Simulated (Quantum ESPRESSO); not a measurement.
Quantum ESPRESSO run on Ge (R-3m, 2 atoms in the cell): self-consistent single point.

Method: PBE, PSlibrary ultrasoft (PBE) pseudopotentials (plane waves; Quantum ESPRESSO).

```xyz
2
Lattice="2.0104 -1.1607 3.2830 0.0000 2.3214 3.2830 -2.0104 -1.1607 3.2830" Properties=species:S:1:pos:R:3 pbc="T T T"
Ge     0.0000     0.0000     0.0500
Ge     0.0000     0.0000     2.4622
```

Reference input (self-consistent single point, DFT, PBE, plane waves, PSlibrary ultrasoft (PBE) pseudopotentials): ecutwfc = 30 Ry; ecutrho = 180 Ry; occupations = smearing; smearing = fermi-dirac; degauss = 0.000734986 Ry; potentials = {Ge: Ge.pbe-n-rrkjus_psl.1.0.0.UPF}; K_POINTS = automatic 6 6 6 0 0 0; conv_thr = 1e-10 Ry. This run's input differs from it in these lines:

```diff
@@ -15,3 +15,3 @@
    ecutwfc = 30
-   ecutrho = 180
+   ecutrho = 60
    occupations = 'smearing'
```

Log, with long lists cut:

```
     Self-consistent Calculation

     iteration #  1     ecut=    30.00 Ry     beta= 0.70

     Threshold (ethr) on eigenvalues was too large:
     Diagonalizing with lowered threshold

     total energy              =     -23.56470173 Ry
     estimated scf accuracy    <       0.03214203 Ry

     iteration #  2     ecut=    30.00 Ry     beta= 0.70

     total energy              =     -23.56549957 Ry
     estimated scf accuracy    <       0.00168320 Ry

     iteration #  3     ecut=    30.00 Ry     beta= 0.70

     total energy              =     -23.56555095 Ry
     estimated scf accuracy    <       0.00001710 Ry

     iteration #  4     ecut=    30.00 Ry     beta= 0.70

     total energy              =     -23.56555450 Ry
     estimated scf accuracy    <       0.00000014 Ry

     iteration #  5     ecut=    30.00 Ry     beta= 0.70

     total energy              =     -23.56555461 Ry
     estimated scf accuracy    <       0.00000001 Ry

     iteration #  6     ecut=    30.00 Ry     beta= 0.70
     End of self-consistent calculation

     the Fermi energy is     5.7632 ev

!    total energy              =     -23.56555462 Ry
     estimated scf accuracy    <          7.8E-11 Ry
     smearing contrib. (-TS)   =      -0.00001555 Ry
     internal energy E=F+TS    =     -23.56553907 Ry

     convergence has been achieved in   6 iterations

     Forces acting on atoms (cartesian axes, Ry/au):

     atom    1 type  1   force =     0.00000000   -0.00000000   -0.02265485
     atom    2 type  1   force =     0.00000000    0.00000000    0.02265485

     Total force =     0.032039     Total SCF correction =     0.000000

          total   stress  (Ry/bohr**3)                   (kbar)     P=       32.60
   0.00015469   0.00000000   0.00000000           22.76        0.00        0.00
  -0.00000000   0.00015469   0.00000000           -0.00       22.76        0.00
   0.00000000   0.00000000   0.00035549            0.00        0.00       52.29

   JOB DONE.
```

The run converged in 6 iterations. Against the reference run the free energy rises by 5.0 meV/atom, the pressure goes from 3.13 to 3.26 GPa and the largest force hardly changes (0.584 to 0.582 eV/Å).

The starting cell has typed, rounded lattice constants, without a prior relaxation at this level. Its lattice was rescaled by up to half a per cent. One atom was moved a little off its site on purpose.
